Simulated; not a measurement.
Subject: the reaction energy. Reaction: Zn (hcp) + ZnCu11Sb4S13 (I-4) → Zn2Cu10Sb4S13 (I-42m) + Cu (fcc). The sign is products less reactants.

Zn2Cu10Sb4S13 (I-42m), 29 atoms in the cell; this is a cell whose start was taken from, or built on, an entry of a structure database, and that this text hasn't matched to a measured one; spin state with PBE: run without spin, k-point mesh 5×5×5 on the run's own vectors.
```
Cu10Zn2S13Sb4
1.0
   -5.22236     5.22236     5.21782
    5.22236    -5.22236     5.21782
    5.22236     5.22236    -5.21782
Zn Cu Sb S
2 10 4 13
Cartesian
  0.00000   5.22236   2.60891
  5.22236   0.00000   2.60891
  2.59465   0.00000   5.21782
  2.62771   5.22236   0.00000
  0.00000   2.59465   5.21782
  5.22236   2.62771   0.00000
  0.00000   0.00000   8.13739
  0.00000   0.00000   2.29825
  2.92014   5.22236   5.21782
 -2.92014   5.22236   5.21782
  0.00000   8.14250   0.00000
  5.22236  -2.92014   5.21782
  2.42270  -2.42270   2.33307
  2.42270   2.42270   8.10257
  2.79966   7.64507  -2.88475
  2.79966   2.79966   2.88475
  1.19106  -1.19106   6.62410
  1.19106   1.19106   3.81154
  4.03131   6.41342   1.40628
  4.03131   4.03131  -1.40628
  1.43645   3.98705   6.40859
 -1.43645   3.98705   4.02705
  1.43645   6.45768   4.02705
  3.78591   1.23531   1.19077
  1.23531   6.65881  -1.19077
  1.23531   3.78591   1.19077
 -1.23531   6.65881   1.19077
  3.98705  -1.43645   4.02705
  0.00000   0.00000   0.00000
```

Cu (fcc, Fm-3m), 1 atom in the cell; spin state with PBE: run without spin, k-point mesh 28×28×28 on the run's own vectors. Conventional cell: a = b = c = 3.6298 Å, α = β = γ = 90.00°.

Zn (hcp, P6₃/mmc), 2 atoms in the cell, k-point mesh 30×30×12 on the run's own vectors. Conventional cell: a = b = 2.6474 Å, c = 5.0189 Å, α = β = 90.00°, γ = 120.00°.

ZnCu11Sb4S13 (I-4), 29 atoms in the cell; this is a cell whose start was taken from, or built on, an entry of a structure database, and that this text hasn't matched to a measured one; metallic (partly filled levels) with PBE; spin state with PBE: run without spin, k-point mesh 5×5×5 on the run's own vectors.
```xyz
29
Lattice="-5.2154 5.2154 5.1970 5.2154 -5.2154 5.1970 5.2154 5.2154 -5.1970" Properties=species:S:1:pos:R:3 pbc="T T T"
Zn     0.0000     5.2154     2.5985
Cu     5.2154     0.0000     2.5985
Cu     2.5962    -0.0139     5.1724
Cu     2.6191     5.2293    -0.0246
Cu     0.0139     2.5962     5.2216
Cu     5.2014     2.6191     0.0246
Cu     0.0000     0.0000     8.0887
Cu     0.0000     0.0000     2.3053
Cu     2.9117     5.1918     5.1970
Cu    -2.9117     5.2390     5.1970
Cu     0.0236     8.1271     0.0000
Cu    -0.0236     2.3037     0.0000
Sb     2.4245    -2.3766     2.3565
Sb     2.3766     2.4245     8.0375
Sb     2.7908     7.5920    -2.8405
Sb     2.8387     2.7908     2.8405
S      6.4196     4.0161     1.3993
S      1.1993     1.2042     3.7977
S     -1.2042     1.1993     6.5963
S      4.0161     4.0112    -1.3993
S      1.4089     4.0107     6.3984
S     -1.4341     3.9815     4.0113
S      1.4341     6.4493     4.0113
S      3.8065     1.2047     1.2014
S      1.2047     6.6243    -1.2014
S      1.2339     3.7813     1.1857
S     -1.2339     6.6494     1.1857
S      4.0107    -1.4089     3.9956
S      0.0000     0.0000     0.0000
```

Plane-wave PAW calculations with the program, its default PAW set, cutoff 420 eV. The structures are at rest with PBE. Neutral cells; Fermi-Dirac smearing of at most 0.10 eV in the solids, energies taken to zero width. Larger cells are relaxed from a start prepared with the learned potential CHGNet, on a coarser mesh till forces fall under 0.03 eV/Å, which some starts already meet. A dispersion term (D3(BJ), or D4 for r2SCAN) was computed beside these levels and is taken off wherever the name lacks it. Space groups of crystals are read within 0.01 Å. Static lattices, no vibrational contributions. No structure search was made; lower ones may exist. The runs are scalar-relativistic, without spin-orbit coupling. The d electrons get no Hubbard U.

Q: What value does PBE give?

A: -1.11 eV, for Zn (hcp) + ZnCu11Sb4S13 (I-4) → Zn2Cu10Sb4S13 (I-42m) + Cu (fcc).
